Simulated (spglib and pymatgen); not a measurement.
**Sr$_{2}$ZnWO$_{6}$ in P2₁/c**

```cif
data_O12Sr4W2Zn2
_chemical_formula_sum 'Sr4 Zn2 W2 O12'
_space_group_name_H-M_alt 'P21/c'
_space_group_IT_number 14
_space_group_name_Hall '-P 2ybc'
_cell_length_a 5.73651
_cell_length_b 5.67528
_cell_length_c 9.87174
_cell_angle_alpha 90.000
_cell_angle_beta 125.434
_cell_angle_gamma 90.000
loop_
_space_group_symop_operation_xyz
  'x, y, z'
  '-x, -y, -z'
  '-x, y+1/2, -z+1/2'
  'x, -y+1/2, z+1/2'
loop_
_atom_site_label
_atom_site_type_symbol
_atom_site_symmetry_multiplicity
_atom_site_Wyckoff_symbol
_atom_site_fract_x
_atom_site_fract_y
_atom_site_fract_z
_atom_site_occupancy
Sr1 Sr 4 e 0.25342 0.01290 0.25003 1
Zn1 Zn 2 c 0.00000 0.00000 0.50000 1
W1 W 2 b 0.50000 0.50000 0.50000 1
O1 O 4 e 0.30993 0.25951 0.02973 1
O2 O 4 e 0.27193 0.77940 0.02996 1
O3 O 4 e 0.20377 0.49472 0.26098 1
```

Problem. Decompose the zone-centre vibrations into irreducible representations and say which are IR or Raman active.

Solution. Point group 2/m, 20 atoms in the primitive cell, 60 modes. Γ = 12Ag + 12Bg + 18Au + 18Bu. Acoustic: Au + 2Bu. IR active: 17Au + 16Bu. Raman active: 12Ag + 12Bg. Silent: none. (Labels as in phonopy's character tables, standard setting.)

The structure is the DFT-relaxed one (GGA, GGA+U or r2SCAN) of Materials Project entry mp-1105272. (spglib and pymatgen; tolerance 0.01 Å.)
